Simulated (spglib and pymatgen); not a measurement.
Space group P4₃2₁2 (No. 96); a = b = 6.706 Å, c = 18.058 Å, α = β = γ = 90.00°

```tsv
atom	site	symmetry	x	y	z
Ba	8b	1	0.4160	0.1574	0.3860
Ba	4a	..2	0.3254	0.3254	0.0000
Sn	8b	1	0.3294	0.4144	0.2025
```

### Question
How many optical modes are there at Γ, of which symmetry, and which show in IR and Raman spectra?

### Answer
Point group 422, 20 atoms in the primitive cell, 60 modes. Γ = 7A1 + 8A2 + 8B1 + 7B2 + 15E. Acoustic: A2 + E. IR active: 7A2 + 14E. Raman active: 7A1 + 8B1 + 7B2 + 14E. Silent: none. (Labels as in phonopy's character tables, standard setting.)

Structure: Materials Project mp-1190176, relaxed with DFT. (spglib and pymatgen; tolerance 0.01 Å.)
